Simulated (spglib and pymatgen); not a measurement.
Film: ErAgGe, P-62m (No. 189), a = b = 7.0694 Å, c = 4.1694 Å, α = β = 90.00°, γ = 120.00°.

Substrate: Ge, Fd-3m, origin choice 1 (No. 227), a = b = c = 5.6749 Å, α = β = γ = 90.00°; face (110).

Q: Find a small coincidence cell for low-index faces of ErAgGe on Ge (110), and its misfit.

A: This is not unique; one that fits is lattice matching after Zur and McGill, cells up to 250 Å², about 3 % in length and 1 % in angle, strain as put on the film; geometry alone, chemistry at the interface ignored.

```csv
film face,film meshes,substrate meshes,area (Å²),side 1 (Å),side 2 (Å),angle (°),strain 1 (%),strain 2 (%)
(001),none,–,–,–,–,–,–,–
(100),7,9,204.9,6.95,29.49,90.0,-1.7,+1.0
(110),4,9,204.9,12.04,17.02,90.0,-1.7,+2.1
(101),4,9,204.9,6.95,29.49,90.0,-1.7,-0.5
```

Ge: The structure is the DFT-relaxed one (GGA, GGA+U or r2SCAN) of Materials Project entry mp-32.

Structure: Materials Project mp-570026, relaxed with DFT. (spglib and pymatgen; tolerance 0.01 Å.)
